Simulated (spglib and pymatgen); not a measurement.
**ErCo₄B in P6/mmm**

Space group P6/mmm (No. 191); a = b = 4.967 Å, c = 6.844 Å, α = β = 90.00°, γ = 120.00°

| atom | site | symmetry | x | y | z |
|---|---|---|---|---|---|
| Er | 1a | 6/mmm | 0.0000 | 0.0000 | 0.0000 |
| Er | 1b | 6/mmm | 0.0000 | 0.0000 | 0.5000 |
| Co | 2c | -6m2 | 0.3333 | 0.6667 | 0.0000 |
| Co | 6i | 2mm | 0.5000 | 0.5000 | 0.2881 |
| B | 2d | -6m2 | 0.3333 | 0.6667 | 0.5000 |

Q: Generate every atomic position in the conventional cell.

A: 12 atoms, in fractional coordinates:

```tsv
atom	x	y	z
Er	0.0000	0.0000	0.0000
Er	0.0000	0.0000	0.5000
Co	0.3333	0.6667	0.0000
Co	0.6667	0.3333	0.0000
Co	0.0000	0.5000	0.2881
Co	0.0000	0.5000	0.7119
Co	0.5000	0.0000	0.2881
Co	0.5000	0.0000	0.7119
Co	0.5000	0.5000	0.2881
Co	0.5000	0.5000	0.7119
B	0.3333	0.6667	0.5000
B	0.6667	0.3333	0.5000
```

The structure is the DFT-relaxed one (GGA, GGA+U or r2SCAN) of Materials Project entry mp-1103089. By spglib and pymatgen, symprec 0.01 Å.
